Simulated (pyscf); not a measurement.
Thermochemistry of product channels of `[F][C]([F])([Cl])[Cl]` on the singlet surface, in kcal/mol, from CCSD(T)/def2-TZVPP + ΔMP2(QZVPP) energies (ideal gas, 1 atm, RRHO with modes under 100 cm⁻¹ raised to 100, one conformer, R ln 2 for rigid chiral ones). Optimised with ωB97X-D3(BJ)/def2-SVP in PySCF. Correlated levels are frozen-core, on RHF or UHF. ΔMP2 is the change of the MP2 total energy from the triple- to the quadruple-zeta basis.

```json
[
 {"products": "`[F][C][F]` [singlet] + `[Cl][Cl]`", "ΔE": "+73.3", "ΔH(298 K)": "+71.2", "ΔG(298 K)": "+59.5", "ΔG(600 K)": "+47.7"},
 {"products": "`[F][Cl]` + `[F][C][Cl]` [singlet]", "ΔE": "+114.4", "ΔH(298 K)": "+111.8", "ΔG(298 K)": "+99.2", "ΔG(600 K)": "+86.5"}
]
```

These are energies of the channels, which say nothing of barriers. The CCSD(T) − MP2 part came from the unnamed code, without density fitting, on the same reference.
